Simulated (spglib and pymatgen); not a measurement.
Nb4NiSe8: a form to analyse

A powder of Nb$_{4}$NiSe$_{8}$ is hexagonal.

Simulated powder pattern, Co Kα, λ = 1.79026 Å (kinematic, ideal powder, no thermal factors, no anomalous dispersion; the 18 strongest lines at most, above 1 %, up to 2θ = 90°):

```csv
2θ (°),I/Imax (%)
16.32,31
17.02,4.8
35.43,59
38.31,40
42.76,49
48.41,100
50.40,6.2
55.03,10
61.66,49
62.46,4.2
64.25,4.5
69.18,11
70.65,14
73.17,7.3
74.97,5.3
77.94,8.7
82.04,22
83.56,8.7
```

### Question
Assign Miller indices and find the cell.

### Answer
Centring P, a = 6.987 Å, b = 6.987 Å, c = 12.614 Å, α = 90.00°, β = 90.00°, γ = 120.00°. Lines: 16.32° (0002), 17.02° (1 0 -1 0), 35.43° (2 0 -2 1), 38.31° (2 0 -2 2), 42.76° (2 0 -2 3), 48.41° (2 0 -2 4), 50.40° (0006), 55.03° (2 0 -2 5), 61.66° (2 2 -4 0), 62.46° (2 0 -2 6), 64.25° (2 2 -4 2), 69.18° (0008), 70.65° (2 0 -2 7), 73.17° (4 0 -4 1), 74.97° (4 0 -4 2), 77.94° (4 0 -4 3), 82.04° (4 0 -4 4), 83.56° (2 2 -4 6). The structure behind the pattern has space group P6₃/mmc (No. 194); the lines alone need not fix it.

Coordinates from mp-1193543 of the Materials Project (computed, not measured). By spglib and pymatgen, symprec 0.01 Å.
